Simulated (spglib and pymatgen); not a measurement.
Simulated powder pattern, Cu Kα1, λ = 1.54056 Å (kinematic, ideal powder, no thermal factors, no anomalous dispersion; the 14 strongest lines at most, above 1 %, up to 2θ = 90°):

```csv
2θ (°),I/Imax (%)
12.41,25
17.25,48
24.97,27
27.54,54
27.93,66
29.21,20
32.07,100
32.16,54
33.50,59
34.01,23
39.11,32
52.08,25
57.75,29
58.52,32
```

Question: Pick the candidate that matches the pattern.
A) VAgO3, C2/c (No. 15), a = 10.5175 Å, b = 9.8942 Å, c = 5.4718 Å, α = γ = 90.00°, β = 102.33°
B) VBiO4, Pbcn (No. 60), a = 5.1089 Å, b = 12.0557 Å, c = 5.3716 Å, α = β = γ = 90.00°
C) VAgO3, Cm (No. 8), a = 17.9891 Å, b = 3.5703 Å, c = 8.0075 Å, α = γ = 90.00°, β = 104.53°
D) AgSbO3, Fd-3m, origin choice 1 (No. 227), a = b = c = 10.2814 Å, α = β = γ = 90.00°

Answer: A, VAgO3, C2/c (No. 15), a = 10.5175 Å, b = 9.8942 Å, c = 5.4718 Å, α = γ = 90.00°, β = 102.33°

Other candidates: VAgO3, DFT-relaxed, Materials Project mp-559736; AgSbO3, DFT-relaxed, Materials Project mp-540872; VBiO4, DFT-relaxed, Materials Project mp-540864.

Coordinates from mp-624691 of the Materials Project (computed, not measured). (spglib and pymatgen; tolerance 0.01 Å.)
